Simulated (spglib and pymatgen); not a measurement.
**LuSnPd structure problem**

Space group P-62m (No. 189); a = 7.507 Å, b = 7.507 Å, c = 3.829 Å, α = 90.00°, β = 90.00°, γ = 120.00°

```tsv
atom	site	symmetry	x	y	z
Lu	3g	m2m	0.4018	0.4018	0.5000
Sn	3f	m2m	0.0000	0.2646	0.0000
Pd	2c	-6..	0.3333	0.6667	0.0000
Pd	1b	-62m	0.0000	0.0000	0.5000
```

Problem. List the spots of the zero-order Laue zone for the beam along [010].

Solution. one of each Friedel pair, out to 0.77 1/Å (kinematic intensities, thin crystal, no double diffraction; above 0.5 % of the strongest):

```csv
hkl,g (1/Å),d (Å),I (%)
001,0.261,3.829,0.6
200,0.308,3.251,2.2
201,0.404,2.478,39
2 0 -1,0.404,2.478,39
300,0.461,2.167,54
002,0.522,1.914,100
301,0.530,1.886,0.6
3 0 -1,0.530,1.886,0.6
202,0.606,1.650,0.8
2 0 -2,0.606,1.650,0.8
400,0.615,1.625,4.1
401,0.668,1.496,1.9
4 0 -1,0.668,1.496,1.9
302,0.697,1.435,26
3 0 -2,0.697,1.435,26
500,0.769,1.300,7.4
```

The structure is the DFT-relaxed one (GGA, GGA+U or r2SCAN) of Materials Project entry mp-1080768. By spglib and pymatgen, symprec 0.01 Å.
